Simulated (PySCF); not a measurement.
PySCF input for C₃H₆O₂Si, SMILES C[C@H]1O[SiH2]C1=O, TDDFT-PBE/def2-SVPD. The structure is a stationary point at B3LYP-D3(BJ)/def2-SVP. The structure was generated by enumeration; whether it is a known compound was not checked.

```python
import numpy as np
from pyscf import gto, scf, dft, tdscf

mol = gto.M(
    atom='''
    C     2.13219286   -0.06704451   -0.04806710
    C     0.73450285   -0.65424503   -0.07260823
    O     0.07613610   -0.59357403    1.21115824
    Si   -1.30083756    0.30277430    0.78291466
    C    -0.29130508    0.17775736   -0.89690625
    O    -0.25565805    0.50735277   -2.04527606
    H     2.56675877   -0.10202308   -1.05898341
    H     2.10765875    0.98107517    0.28907982
    H     2.77491715   -0.63735543    0.63912627
    H     0.75484039   -1.69810315   -0.44139268
    H    -2.58513793   -0.44301832    0.90526881
    H    -1.42347956    1.61154774    1.48452825
    ''',
    basis='def2-SVPD',
    charge=0,
    spin=0,
    max_memory=1600,
    verbose=4,
)
mf = dft.RKS(mol, xc='pbe').density_fit(auxbasis='def2-universal-jkfit')
mf.grids.level = 3
mf.conv_tol = 1e-9
mf.max_cycle = 100
mf.kernel()
mf.grids = dft.Grids(mol).set(level=1).build(with_non0tab=True)  # coarser grid for the response kernel
td = tdscf.TDDFT(mf)
td.singlet = True
td.nstates = 10
td.conv_tol = 1e-4
td.positive_eig_threshold = 1e-6
td.kernel(x0=td.get_init_guess(mf, 15))
td.analyze()
tt = tdscf.TDA(mf)
tt.singlet = False
tt.nstates = 4
tt.conv_tol = 1e-4
tt.positive_eig_threshold = 1e-6
tt.kernel(x0=tt.get_init_guess(mf, 9))
tt.analyze(verbose=3)
```

Program output:

```
PySCF version 2.14.0

[INPUT] verbose = 4
[INPUT] num. atoms = 12
[INPUT] num. electrons = 54
[INPUT] charge = 0
[INPUT] spin (= nelec alpha-beta = 2S) = 0
[INPUT] symmetry False subgroup None
[INPUT] Mole.unit = angstrom
[INPUT] Symbol           X                Y                Z      unit          X                Y                Z       unit  Magmom
[INPUT]  1 C      2.132192860000  -0.067044510000  -0.048067100000 AA    4.029260550153  -0.126695762056  -0.090833654602 Bohr   0.0
[INPUT]  2 C      0.734502850000  -0.654245030000  -0.072608230000 AA    1.388009224212  -1.236343925058  -0.137209669089 Bohr   0.0
[INPUT]  3 O      0.076136100000  -0.593574030000   1.211158240000 AA    0.143876377192  -1.121692351354   2.288757367110 Bohr   0.0
[INPUT]  4 Si    -1.300837560000   0.302774300000   0.782914660000 AA   -2.458226720947   0.572160504557   1.479494286307 Bohr   0.0
[INPUT]  5 C     -0.291305080000   0.177757360000  -0.896906250000 AA   -0.550486819895   0.335912727026  -1.694907171911 Bohr   0.0
[INPUT]  6 O     -0.255658050000   0.507352770000  -2.045276060000 AA   -0.483123696040   0.958757783839  -3.865011602529 Bohr   0.0
[INPUT]  7 H      2.566758770000  -0.102023080000  -1.058983410000 AA    4.850471103125  -0.192795679585  -2.001188615358 Bohr   0.0
[INPUT]  8 H      2.107658750000   0.981075170000   0.289079820000 AA    3.982897801543   1.853963378911   0.546281687939 Bohr   0.0
[INPUT]  9 H      2.774917150000  -0.637355430000   0.639126270000 AA    5.243833431859  -1.204427206704   1.207773609315 Bohr   0.0
[INPUT] 10 H      0.754840390000  -1.698103150000  -0.441392680000 AA    1.426441604860  -3.208949884761  -0.834111278588 Bohr   0.0
[INPUT] 11 H     -2.585137930000  -0.443018320000   0.905268810000 AA   -4.885202681925  -0.837183292965   1.710710120011 Bohr   0.0
[INPUT] 12 H     -1.423479560000   1.611547740000   1.484528250000 AA   -2.689986512316   3.045383865262   2.805351816680 Bohr   0.0

nuclear repulsion = 293.308258989032
number of shells = 76
number of NR pGTOs = 258
number of NR cGTOs = 178
basis = def2-SVPD
ecp = {}


[settings echo left out]
init E= -557.612405336596
  HOMO = -0.274702851379158  LUMO = -0.146849297754662  gap/eV = 3.47907
cycle= 1 E= -556.917805400834  delta_E= 0.695  |g|= 1.02  |ddm|= 4.74
  HOMO = -0.108501828661187  LUMO = -0.054787533340193  gap/eV = 1.46164
cycle= 2 E= -554.980889874444  delta_E= 1.94  |g|= 3.07  |ddm|= 5.73
  HOMO = -0.214289847141238  LUMO = -0.10473737661796  gap/eV = 2.98107
cycle= 3 E= -557.099963285825  delta_E= -2.12  |g|= 0.351  |ddm|= 4.77
  HOMO = -0.201125949153739  LUMO = -0.0993925844704497  gap/eV = 2.76831
cycle= 4 E= -557.109297660502  delta_E= -0.00933  |g|= 0.326  |ddm|= 0.784
  HOMO = -0.212971991203899  LUMO = -0.106460253519937  gap/eV = 2.89833
cycle= 5 E= -557.128488873263  delta_E= -0.0192  |g|= 0.0953  |ddm|= 0.455
  HOMO = -0.211697113010217  LUMO = -0.106304407517114  gap/eV = 2.86788
cycle= 6 E= -557.130550185747  delta_E= -0.00206  |g|= 0.0216  |ddm|= 0.134
  HOMO = -0.210291767837984  LUMO = -0.104876541997856  gap/eV = 2.86849
cycle= 7 E= -557.130665807125  delta_E= -0.000116  |g|= 0.00503  |ddm|= 0.0369
  HOMO = -0.210997431540403  LUMO = -0.105568808507921  gap/eV = 2.86886
cycle= 8 E= -557.130671317397  delta_E= -5.51e-06  |g|= 0.00164  |ddm|= 0.00939
  HOMO = -0.210896574966654  LUMO = -0.105397130392626  gap/eV = 2.87079
cycle= 9 E= -557.130671894955  delta_E= -5.78e-07  |g|= 0.000553  |ddm|= 0.00324
  HOMO = -0.210945845853561  LUMO = -0.10545899678857  gap/eV = 2.87044
cycle= 10 E= -557.130671980687  delta_E= -8.57e-08  |g|= 0.000192  |ddm|= 0.00138
  HOMO = -0.210938398553754  LUMO = -0.105450240792419  gap/eV = 2.87048
cycle= 11 E= -557.130671991559  delta_E= -1.09e-08  |g|= 4.76e-05  |ddm|= 0.000448
  HOMO = -0.210938148871295  LUMO = -0.10544921990807  gap/eV = 2.87050
cycle= 12 E= -557.130671991986  delta_E= -4.26e-10  |g|= 1.83e-05  |ddm|= 8.45e-05
  HOMO = -0.210936899422626  LUMO = -0.105448378641765  gap/eV = 2.87049
Extra cycle  E= -557.130671991726  delta_E= 2.59e-10  |g|= 3.78e-05  |ddm|= 8.44e-05
converged SCF energy = -557.130671991726
tot grids = 47144
Overwritten attributes  positive_eig_threshold  of <class 'pyscf.tdscf.rks.CasidaTDDFT'>


******** <class 'pyscf.tdscf.rks.CasidaTDDFT'> for <class 'pyscf.df.df_jk.DFRKS'> ********
nstates = 10 singlet
deg_eia_thresh = 1.000e-03
wfnsym = None
conv_tol = 0.0001
eigh lindep = 1e-12
eigh level_shift = 0
eigh max_cycle = 100


Excitation energies (eV)
[3.14054526 4.21840396 4.44195363 5.45528323 5.51047549 5.66156643
 6.25735614 6.34602021 6.45202981 6.59426501]

** Singlet excitation energies and oscillator strengths **
Excited State   1:      3.14055 eV    394.79 nm  f=0.0013
      27 -> 28       -0.70701
Excited State   2:      4.21840 eV    293.91 nm  f=0.0006
      26 -> 28        0.69368
      27 -> 29        0.12754
Excited State   3:      4.44195 eV    279.12 nm  f=0.0459
      26 -> 28       -0.12318
      27 -> 29        0.68699
Excited State   4:      5.45528 eV    227.27 nm  f=0.0005
      25 -> 28        0.43949
      26 -> 29       -0.55279
Excited State   5:      5.51048 eV    225.00 nm  f=0.0019
      25 -> 28       -0.55012
      26 -> 29       -0.43946
Excited State   6:      5.66157 eV    218.99 nm  f=0.0117
      27 -> 30       -0.70537
Excited State   7:      6.25736 eV    198.14 nm  f=0.0040
      24 -> 28        0.51649
      27 -> 31       -0.47424
Excited State   8:      6.34602 eV    195.37 nm  f=0.0058
      24 -> 28       -0.24636
      27 -> 31       -0.21228
      27 -> 32        0.62126
Excited State   9:      6.45203 eV    192.16 nm  f=0.1111
      23 -> 28        0.33474
      24 -> 28       -0.35109
      25 -> 29       -0.11277
      27 -> 31       -0.36904
      27 -> 32       -0.31193
Excited State  10:      6.59427 eV    188.02 nm  f=0.0651
      23 -> 28        0.58902
      24 -> 28        0.17000
      25 -> 29        0.11662
      27 -> 31        0.20004
      27 -> 32        0.10327
      27 -> 33        0.14963

** Transition electric dipole moments (AU) **
state          X           Y           Z        Dip. S.      Osc.
  1         0.0407      0.1231      0.0251      0.0174      0.0013
  2        -0.0739      0.0094      0.0095      0.0056      0.0006
  3        -0.4371      0.0816      0.4738      0.4222      0.0459
  4         0.0217      0.0542     -0.0126      0.0036      0.0005
  5         0.1077      0.0398      0.0354      0.0144      0.0019
  6         0.1992     -0.1316     -0.1655      0.0844      0.0117
  7        -0.0948      0.0003      0.1307      0.0261      0.0040
  8        -0.1896      0.0108     -0.0354      0.0373      0.0058
  9        -0.5725      0.1518      0.5935      0.7031      0.1111
 10         0.4082     -0.0936     -0.4768      0.4027      0.0651

** Transition velocity dipole moments (imaginary part, AU) **
state          X           Y           Z        Dip. S.      Osc.
  1         0.0061      0.0174      0.0037      0.0004      0.0020
  2        -0.0114      0.0015      0.0002      0.0001      0.0006
  3        -0.0735      0.0138      0.0812      0.0122      0.0498
  4         0.0023      0.0084     -0.0032      0.0001      0.0003
  5         0.0214      0.0065      0.0068      0.0005      0.0018
  6         0.0463     -0.0292     -0.0364      0.0043      0.0139
  7        -0.0232      0.0004      0.0316      0.0015      0.0045
  8        -0.0474      0.0022     -0.0055      0.0023      0.0065
  9        -0.1358      0.0334      0.1453      0.0407      0.1143
 10         0.1005     -0.0230     -0.1176      0.0245      0.0673

** Transition magnetic dipole moments (imaginary part, AU) **
state          X           Y           Z
  1         0.0420     -0.3197      1.1335
  2        -0.1523     -0.2251      0.0535
  3        -0.3441     -0.6728     -0.0958
  4         0.5022     -0.1820     -0.4525
  5         0.3199     -0.2081     -0.0564
  6         0.1643      0.2589     -0.1570
  7         0.1032      0.1218     -0.1087
  8         0.0453      0.0152     -0.0703
  9        -0.2547     -0.4929      0.1201
 10         0.0981      0.3655      0.3562
Overwritten attributes  positive_eig_threshold  of <class 'pyscf.tdscf.rks.TDA'>


******** <class 'pyscf.tdscf.rks.TDA'> for <class 'pyscf.df.df_jk.DFRKS'> ********
nstates = 4 triplet
deg_eia_thresh = 1.000e-03
wfnsym = None
conv_tol = 0.0001
eigh lindep = 1e-12
eigh level_shift = 0
eigh max_cycle = 100


Excitation energies (eV)
[2.51041695 3.96041814 3.97047921 5.09517013]

** Triplet excitation energies and oscillator strengths **
Excited State   1:      2.51042 eV    493.88 nm  f=0.0000
Excited State   2:      3.96042 eV    313.06 nm  f=0.0000
Excited State   3:      3.97048 eV    312.27 nm  f=0.0000
Excited State   4:      5.09517 eV    243.34 nm  f=0.0000
```

Self-consistency was reached.

Cost: very roughly 100 core-seconds.
